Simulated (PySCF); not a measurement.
Method: PBE-D3(BJ)/def2-TZVP // B3LYP-D3(BJ)/def2-SVP run with PySCF 2.14.0. Gas-phase values, no solvent. One relaxed conformer stands for a flexible species; it need not be the lowest. Excitations are Tamm–Dancoff values on a coarser integration grid. The basis has no diffuse functions, so Rydberg states are missing or too high.

Reference species (SMILES): `CC[Si](CC)(CC)OC` (neutral, multiplicity 1).

```
Item                      Result
----------------------  --------
HOMO                    -5.91 eV
S1 oscillator strength     0.001
T1 excitation (TDA)      5.99 eV
```

Changed species: `CO[Si](OC)(OC)OC` (0 of 4 OCH3 replaced by C2H5; the reference has 3 of 4 OCH3 replaced by C2H5).

**Question.** Give the shifts of the HOMO, S1 oscillator strength and T1 excitation (TDA).

**Answer.** the HOMO falls by 0.55 eV, to -6.46 eV; the S1 oscillator strength hardly moves; the T1 excitation (TDA) rises by 0.53 eV, to 6.52 eV.
